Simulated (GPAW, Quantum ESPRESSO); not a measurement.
A Quantum ESPRESSO input for a self-consistent single point of SrAl₂ (P1, 6 atoms in the cell) (DFT, LDA (PW92), plane waves, PseudoDojo standard norm-conserving (LDA) pseudopotentials):

```fortran
&CONTROL
 calculation = 'scf',
 prefix = 'pwscf',
 outdir = './tmp',
 pseudo_dir = './',
 tprnfor = .true.,
 tstress = .true.,
/
&SYSTEM
 ibrav = 0,
 nat = 6,
 ntyp = 2,
 ecutwfc = 70,
 occupations = 'smearing',
 smearing = 'fd',
 degauss = 0.0036749,
/
&ELECTRONS
 conv_thr = 1.0d-10,
 mixing_beta = 0.7,
/
ATOMIC_SPECIES
Sr    87.6200  Sr.upf
Al    26.9815  Al.upf
CELL_PARAMETERS {angstrom}
   0.0000000000     4.0461700000     4.0461700000
   4.0461700000     0.0000000000     4.0461700000
   4.0461700000     4.0461700000     0.0000000000
ATOMIC_POSITIONS {angstrom}
Sr    0.0279590347   -0.0259925961    0.0315924954
Sr    1.9972825739    1.9886723241    2.0493851050
Al    5.0273257633    5.0628228127    5.0914535116
Al    5.0687383132    3.0525682178    2.9702407968
Al    3.0695702241    3.0784798905    5.0776763028
Al    3.0168850445    5.0512103048    2.9874167884
K_POINTS {automatic}
4 4 4  0 0 0
```

### Question
Write the same calculation as an input for GPAW.

### Answer
One input that does it (others would too):

```python
from ase import Atoms
from ase.units import GPa
from gpaw import GPAW

atoms = Atoms(['Sr', 'Sr', 'Al', 'Al', 'Al', 'Al'],
              cell=[[0.000000, 4.046170, 4.046170],
                    [4.046170, 0.000000, 4.046170],
                    [4.046170, 4.046170, 0.000000]],
              scaled_positions=[[-0.002763, 0.010571, -0.003661],
                                [0.252186, 0.254314, 0.239309],
                                [0.633556, 0.624783, 0.617707],
                                [0.117898, 0.616189, 0.636536],
                                [0.628568, 0.626366, 0.132270],
                                [0.620555, 0.117777, 0.627838]],
              pbc=True)

calc = GPAW(mode={'name': 'pw', 'ecut': 550},
            xc='LDA',
            kpts={'size': (4, 4, 4), 'gamma': True},
            occupations={'name': 'fermi-dirac', 'width': 0.05},
            nbands=-12,
            symmetry={'symmorphic': False, 'tolerance': 0.0005},
            maxiter=150)

atoms.calc = calc

energy = atoms.get_potential_energy()
print('Energy (eV):', round(energy, 6))
forces = atoms.get_forces()
print('Forces (eV/Ang):')
print(forces.round(5))
stress = atoms.get_stress()
print('Stress (GPa, Voigt):', (stress / GPa).round(4))
```

Basis, cutoffs, solver keys and any potentials are the target program's own. This input uses DFT LDA (Perdew-Wang 92), plane waves, GPAW PAW datasets LDA (gpaw-data 1.0.1). LDA parametrisations can differ slightly between programs.

The starting cell comes from a database of computed structures (which also holds hypothetical and non-ambient phases and stackings), without a prior relaxation at this level. Its atoms were displaced at random from the sites of space group no. 227. For this run, on top of that: lattice scaled by 0.98.
